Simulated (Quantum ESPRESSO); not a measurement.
```yaml
crystal:
  lattice:
    - [6.36088, 0.00000, 0.00000]
    - [-3.18044, 5.50868, 0.00000]
    - [0.00000, 0.00000, 5.17960]
  atoms:
    - { symbol: Cs, position: [0.66667, 0.33333, 0.73949] }
    - { symbol: Cs, position: [0.33333, 0.66667, 0.26051] }
    - { symbol: Li, position: [0.00000, 0.00000, 0.50000] }
    - { symbol: Ga, position: [0.00000, 0.00000, 0.00000] }
    - { symbol: F, position: [0.27670, 0.13835, 0.22929] }
    - { symbol: F, position: [0.72330, 0.86165, 0.77071] }
    - { symbol: F, position: [0.86165, 0.13835, 0.22929] }
    - { symbol: F, position: [0.13835, 0.86165, 0.77071] }
    - { symbol: F, position: [0.86165, 0.72330, 0.22929] }
    - { symbol: F, position: [0.13835, 0.27670, 0.77071] }
```
The cell was made here from a computed Materials Project entry: Cs1 and its equivalents moved by 0.04 Å along (0.00, 0.00, 1.00), space group kept. The parent is Cs2LiGaF6 in P-3m1; whether this form has been observed was not checked. Stability against distortions was not tested.

A lattice sum over point charges, one formal value an element (Cs +1, Li +1, Ga +3, F -1), with no Sternheimer factor, costs far less than a self-consistent run. Taken along the main axis of each site's self-consistent tensor, it gives:

```json
[
 {"site": "Cs (atoms 1, 2)", "V along that axis, point charges (a.u.)": "-0.001"},
 {"site": "Ga (atom 4)", "V along that axis, point charges (a.u.)": "0.006"},
 {"site": "F (atoms 5, 6, 7, 8, 9, 10)", "V along that axis, point charges (a.u.)": "0.089"}
]
```

Question: How do the values of the PAW reconstruction of the field gradient on a scalar-relativistic PBE ground state (a modified build of Quantum ESPRESSO, JTH datasets) compare?

Answer: 
| site | Vzz, PAW (a.u.) | PAW over point charges |
|---|---|---|
| Cs | 0.394 | – |
| Ga | -0.220 | -37 |
| F | 0.891 | 10 |
Along that axis the sign differs on Ga.  Cores are frozen. Against all-electron runs on small test molecules, this scheme's |Vzz| missed by −8 % on Ga, −6 to +4 % (−29 % in KF) on F. Cs had no test against all-electron runs. Spin–orbit coupling is left out, a limit on Cs.
